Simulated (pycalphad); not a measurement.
CALPHAD calculation (pycalphad, COST 507 light-alloy database (1999)), 1 atm. These are 1990s assessments: newer ones move some temperatures and phases.

Molar enthalpy of Al-3.603Zn-28.99Sn (wt.%) in equilibrium (SER reference):

| T (K) | H (kJ/mol) | phases |
|---|---|---|
| 1100 | 35.52 | LIQUID |
| 1060 | 34.27 | LIQUID |
| 1020 | 33.01 | LIQUID |
| 980 | 31.75 | LIQUID |
| 940 | 30.49 | LIQUID |
| 920 | 29.86 | LIQUID |
| 900 | 29.24 | LIQUID |
| 860 | 21.51 | FCC_A1 + LIQUID |
| 820 | 16.89 | FCC_A1 + LIQUID |
| 780 | 15.05 | FCC_A1 + LIQUID |
| 740 | 13.55 | FCC_A1 + LIQUID |
| 700 | 12.18 | FCC_A1 + LIQUID |
| 660 | 10.89 | FCC_A1 + LIQUID |
| 620 | 9.66 | FCC_A1 + LIQUID |
| 580 | 8.47 | FCC_A1 + LIQUID |
| 540 | 7.32 | FCC_A1 + LIQUID |
| 500 | 6.19 | FCC_A1 + LIQUID |
| 480 | 4.99 | FCC_A1 + BCT_A5 |
| 460 | 4.45 | FCC_A1 + BCT_A5 |
| 420 | 3.38 | FCC_A1 + BCT_A5 |
| 380 | 2.31 | FCC_A1 + BCT_A5 + HCP_ZN |

Cooling from 900 K to 480 K, across the freezing range, releases 24.3 kJ/mol, or 678 J/g. The slope is 31 J/(mol K) in the liquid and 27 J/(mol K) just below the solidus, where it includes any heat of precipitation. Liquidus 886 K, solidus 488 K. Changes were sought between steps of 20 K, so a narrower field can be missed.

FCC_A1 is fcc; HCP_ZN is hcp (Zn); BCT_A5 is bct (Sn).
